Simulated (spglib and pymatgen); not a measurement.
## In in R-3m

Space group R-3m, hexagonal axes (No. 166); a = b = 3.3393 Å, c = 24.6224 Å, α = β = 90.00°, γ = 120.00°

```tsv
atom	site	symmetry	x	y	z
In	3a	-3m	0.0000	0.0000	0.0000
In	6c	3m	0.0000	0.0000	0.2220
```

Problem. Decompose the zone-centre vibrations into irreducible representations and say which are IR or Raman active.

Solution. Point group -3m, 3 atoms in the primitive cell, 9 modes. Γ = A1g + Eg + 2A2u + 2Eu. Acoustic: A2u + Eu. IR active: A2u + Eu. Raman active: A1g + Eg. Silent: none. (Labels as in phonopy's character tables, standard setting.)

The structure is the DFT-relaxed one (GGA, GGA+U or r2SCAN) of Materials Project entry mp-1184502. By spglib and pymatgen, symprec 0.01 Å.
